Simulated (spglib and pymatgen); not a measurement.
Space group C2/m (No. 12); a = 10.006 Å, b = 10.845 Å, c = 7.279 Å, α = γ = 90.00°, β = 127.03°

```csv
atom,site,symmetry,x,y,z
Er,4g,2,0.0000,0.3010,0.0000
Ag,4i,m,0.3186,0.0000,0.4781
W,4i,m,0.2874,0.5000,0.0281
W,4h,2,0.5000,0.3365,0.5000
O,4i,m,0.0219,0.0000,0.3409
O,8j,1,0.1704,0.1301,0.0894
O,4i,m,0.4469,0.0000,0.1396
O,8j,1,0.2704,0.3741,0.2397
O,8j,1,0.0475,0.2645,0.3479
```

Question: Which lines does a powder of this crystal give with neutron radiation (λ = 1.5401 Å)?

Answer: Simulated powder pattern, neutron, λ = 1.5401 Å (kinematic, ideal powder, no thermal factors, coherent scattering alone; the 30 strongest lines at most, above 1 %, up to 2θ = 90°):

```json
[
 {"2θ (°)": "14.76", "d (Å)": "5.993", "I/Imax (%)": "19", "hkl": "(-1 1 1)"},
 {"2θ (°)": "27.71", "d (Å)": "3.216", "I/Imax (%)": "29", "hkl": "(220)"},
 {"2θ (°)": "28.38", "d (Å)": "3.142", "I/Imax (%)": "18", "hkl": "(-3 1 1)"},
 {"2θ (°)": "29.78", "d (Å)": "2.997", "I/Imax (%)": "25", "hkl": "(-2 2 2)"},
 {"2θ (°)": "36.07", "d (Å)": "2.487", "I/Imax (%)": "31", "hkl": "(-4 0 2)"},
 {"2θ (°)": "37.42", "d (Å)": "2.401", "I/Imax (%)": "24", "hkl": "(-2 0 3)"},
 {"2θ (°)": "40.15", "d (Å)": "2.243", "I/Imax (%)": "48", "hkl": "(240)"},
 {"2θ (°)": "41.07", "d (Å)": "2.195", "I/Imax (%)": "21", "hkl": "(-2 2 3)"},
 {"2θ (°)": "41.62", "d (Å)": "2.167", "I/Imax (%)": "30", "hkl": "(-1 1 3)"},
 {"2θ (°)": "41.67", "d (Å)": "2.165", "I/Imax (%)": "100", "hkl": "(-2 4 2)"},
 {"2θ (°)": "42.10", "d (Å)": "2.144", "I/Imax (%)": "23", "hkl": "(330)"},
 {"2θ (°)": "45.34", "d (Å)": "1.998", "I/Imax (%)": "30", "hkl": "(-3 3 3)"},
 {"2θ (°)": "45.36", "d (Å)": "1.997", "I/Imax (%)": "23", "hkl": "(400)"},
 {"2θ (°)": "45.96", "d (Å)": "1.973", "I/Imax (%)": "70", "hkl": "(311)"},
 {"2θ (°)": "53.52", "d (Å)": "1.710", "I/Imax (%)": "55", "hkl": "(-4 4 3)"},
 {"2θ (°)": "53.83", "d (Å)": "1.701", "I/Imax (%)": "29", "hkl": "(-5 3 3)"},
 {"2θ (°)": "55.71", "d (Å)": "1.648", "I/Imax (%)": "39", "hkl": "(-5 3 1)"},
 {"2θ (°)": "61.17", "d (Å)": "1.513", "I/Imax (%)": "58", "hkl": "(133)"},
 {"2θ (°)": "63.89", "d (Å)": "1.455", "I/Imax (%)": "22", "hkl": "(-6 2 1)+(-4 0 5)"},
 {"2θ (°)": "66.52", "d (Å)": "1.404", "I/Imax (%)": "25", "hkl": "(-6 4 2)"},
 {"2θ (°)": "67.91", "d (Å)": "1.379", "I/Imax (%)": "19", "hkl": "(-6 0 5)"},
 {"2θ (°)": "69.23", "d (Å)": "1.356", "I/Imax (%)": "27", "hkl": "(080)"},
 {"2θ (°)": "69.74", "d (Å)": "1.347", "I/Imax (%)": "18", "hkl": "(-6 4 4)"},
 {"2θ (°)": "74.72", "d (Å)": "1.269", "I/Imax (%)": "56", "hkl": "(-1 7 3)+(243)"},
 {"2θ (°)": "76.51", "d (Å)": "1.244", "I/Imax (%)": "23", "hkl": "(-8 0 4)"},
 {"2θ (°)": "77.81", "d (Å)": "1.226", "I/Imax (%)": "35", "hkl": "(371)"},
 {"2θ (°)": "80.55", "d (Å)": "1.191", "I/Imax (%)": "19", "hkl": "(-3 5 5)"},
 {"2θ (°)": "80.62", "d (Å)": "1.190", "I/Imax (%)": "46", "hkl": "(-4 8 2)"},
 {"2θ (°)": "83.25", "d (Å)": "1.159", "I/Imax (%)": "20", "hkl": "(204)+(-6 6 1)"},
 {"2θ (°)": "88.25", "d (Å)": "1.106", "I/Imax (%)": "20", "hkl": "(-2 0 6)"}
]
```

Structure: Materials Project mp-17335, relaxed with DFT. Analysis: spglib and pymatgen, 0.01 Å.
